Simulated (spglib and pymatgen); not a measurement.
```cif
data_Au2Ti2
_chemical_formula_sum 'Ti2 Au2'
_space_group_name_H-M_alt 'Pmma'
_space_group_IT_number 51
_space_group_name_Hall '-P 2a 2a'
_cell_length_a 4.61507
_cell_length_b 2.95519
_cell_length_c 4.94751
_cell_angle_alpha 90.000
_cell_angle_beta 90.000
_cell_angle_gamma 90.000
loop_
_space_group_symop_operation_xyz
  'x, y, z'
  '-x, -y, -z'
  '-x+1/2, -y, z'
  'x+1/2, y, -z'
  'x+1/2, -y, -z'
  '-x+1/2, y, z'
  '-x, y, -z'
  'x, -y, z'
loop_
_atom_site_label
_atom_site_type_symbol
_atom_site_symmetry_multiplicity
_atom_site_Wyckoff_symbol
_atom_site_fract_x
_atom_site_fract_y
_atom_site_fract_z
_atom_site_occupancy
Ti1 Ti 2 e 0.75000 0.00000 0.17981 1
Au1 Au 2 f 0.25000 0.50000 0.32411 1
```

Task: Describe the stacking of atomic layers parallel to (110) and the surface mesh of an ideal cut.

Result: Surface mesh 4.948 Å × 5.480 Å, angle 90.0°, area 27.11 Å². The stacking repeats (up to a lateral shift) every 2.489 Å. Layers (atoms within 0.1 Å grouped), per mesh:

| layer | height (Å) | atoms | gap to next (Å) |
|---|---|---|---|
| 1 | 0.00 | Ti Au | 1.24 |
| 2 | 1.24 | Ti Au | 1.24 |

The structure is the DFT-relaxed one (GGA, GGA+U or r2SCAN) of Materials Project entry mp-998985. By spglib and pymatgen, symprec 0.01 Å.
